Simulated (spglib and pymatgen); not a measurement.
The cell below is in an arbitrary setting: basis, origin, orientation and order of atoms are not standard.

```yaml
crystal:
  lattice:
    - [1.30144, -0.87380, 3.45791]
    - [5.13353, 7.63698, 4.16627]
    - [-13.90373, -9.08005, -1.23010]
  atoms:
    - { symbol: As, position: [0.24795, 0.17160, 0.86162] }
    - { symbol: As, position: [0.16785, 0.45730, 0.56722] }
    - { symbol: As, position: [0.43855, 0.50020, 0.38082] }
    - { symbol: As, position: [0.95775, 0.27120, 0.67102] }
    - { symbol: As, position: [0.64415, 0.66910, 0.25532] }
    - { symbol: As, position: [0.33225, 0.81660, 0.09092] }
    - { symbol: As, position: [0.04808, 0.98100, 0.97115] }
    - { symbol: Ni, position: [0.97235, 0.50710, 0.92152] }
    - { symbol: Ni, position: [0.43325, 0.15580, 0.53112] }
    - { symbol: Ni, position: [0.32905, 0.57110, 0.84222] }
    - { symbol: Ni, position: [0.66505, 0.65110, 0.75822] }
    - { symbol: Ni, position: [0.60805, 0.47590, 0.02602] }
    - { symbol: Ni, position: [0.10295, 0.31130, 0.35632] }
    - { symbol: Ni, position: [0.49845, 0.65600, 0.59652] }
    - { symbol: Ni, position: [0.91915, 0.95790, 0.81912] }
    - { symbol: Ni, position: [0.64405, 0.00200, 0.08812] }
    - { symbol: Ni, position: [0.33515, 0.28990, 0.06712] }
    - { symbol: Ni, position: [0.89605, 0.41400, 0.25212] }
    - { symbol: Ni, position: [0.17345, 0.77990, 0.39542] }
    - { symbol: Yb, position: [0.88142, 0.98100, 0.30448] }
    - { symbol: Yb, position: [0.71475, 0.98100, 0.63782] }
```

Task: Determine the space group and list the independent atoms.

Result: Hexagonal, point group -6, Pearson symbol hP21; the primitive cell holds 21 atoms. Sites, in one of the equivalent choices of origin:

Space group P-6 (No. 174); a = b = 9.3605 Å, c = 3.7966 Å, α = β = 90.00°, γ = 120.00°

| atom | site | symmetry | x | y | z |
|---|---|---|---|---|---|
| Yb | 1e | -6.. | 0.6667 | 0.3333 | 0.0000 |
| Yb | 1b | -6.. | 0.0000 | 0.0000 | 0.5000 |
| Ni | 3k | m.. | 0.3830 | 0.2920 | 0.5000 |
| Ni | 3j | m.. | 0.2785 | 0.0518 | 0.0000 |
| Ni | 3k | m.. | 0.2164 | 0.4537 | 0.5000 |
| Ni | 3j | m.. | 0.0524 | 0.5377 | 0.0000 |
| As | 1c | -6.. | 0.3333 | 0.6667 | 0.0000 |
| As | 3k | m.. | 0.4429 | 0.0763 | 0.5000 |
| As | 3j | m.. | 0.2136 | 0.2627 | 0.0000 |

The structure is the DFT-relaxed one (GGA, GGA+U or r2SCAN) of Materials Project entry mp-865923. Analysis: spglib and pymatgen, 0.01 Å.
